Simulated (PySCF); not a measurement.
Gas-phase reaction: 3 AlBr + 2 F₂ = AlBr₃ + 2 AlF₂

Computed with PySCF (xtb for GFN2) and rigid-rotor harmonic-oscillator thermochemistry at 1 bar. 'Table' is the NASA 1993 thermochemical table (part measured, part estimated). After a fit of one offset per element over all species, the range-separated, M06-2X, PBE0/def2-QZVP and CCSD(T)/def2-TZVPP enthalpies, where run, lie to one side of the table for AlBr (-34 kJ/mol), AlBr₃ (-15 kJ/mol), AlF₂ (+60 kJ/mol): a fault of the table's entry, another state or a shared error of the levels is possible; this was not checked at source. † marks an energy on the PBE0/def2-TZVP geometry and frequencies; other levels use their own. CCSD(T) freezes the core. 6-31G* has spherical d functions here. Open shells (unrestricted): AlF₂ (multiplicity 2); the rest are closed-shell singlets. GFN2 has no spin-polarisation term. B3LYP is the form with VWN-RPA correlation. Br: all electrons, no relativistic terms. For this reaction the table lies outside the span of B3LYP, CCSD(T), M06-2X, MP2, PBE0, r2SCAN, ωB97M-V, ωB97X-V in their largest bases here; which side is off was not settled. CCSD(T) isn't extrapolated to the basis-set limit; its ΔH°(298 K) is -1601.3 kJ in def2-SVP and -1673.0 kJ in def2-TZVPP. The harmonic model lacks anharmonicity and excited electronic states, which grow with temperature; levels with a mode under 35 cm⁻¹ are left out. Soft modes under 120 cm⁻¹ make the harmonic entropy rough for AlBr₃. The table's entry may be an old estimate for AlBr, AlBr₃, AlF₂ (not checked at source).

ΔH° and ΔS° at 298 K: table -1847 kJ, -247 J/K; B3LYP/def2-TZVP† -1640 kJ, -244 J/K; CCSD(T)/def2-SVP† -1601 kJ, -244 J/K; GFN2-xTB -1883 kJ, -230 J/K; HF/6-31G* -1760 kJ, -249 J/K.

Problem. With the heat capacities included, give log10 K at 500, 600, 1200, 1600, 1800 K for each.

Solution. 
| T (K) | table | B3LYP/def2-TZVP† | CCSD(T)/def2-SVP† | GFN2-xTB | HF/6-31G* |
|---|---|---|---|---|---|
| 500 | 180.1 | 158.6 | 154.6 | 184.7 | 170.9 |
| 600 | 148.0 | 130.1 | 126.7 | 152.0 | 140.3 |
| 1200 | 67.7 | 58.9 | 57.2 | 70.2 | 63.8 |
| 1600 | 47.6 | 41.1 | 39.9 | 49.8 | 44.8 |
| 1800 | 41.0 | 35.2 | 34.1 | 43.0 | 38.4 |
Ten kJ in ΔG° is worth 1.04 decades in K at 500 K and 0.29 at 1800 K. Holding ΔH° and ΔS° at their 298 K values would give 40.7 (table), 34.9 (B3LYP/def2-TZVP†), 33.7 (CCSD(T)/def2-SVP†) at 1800 K.
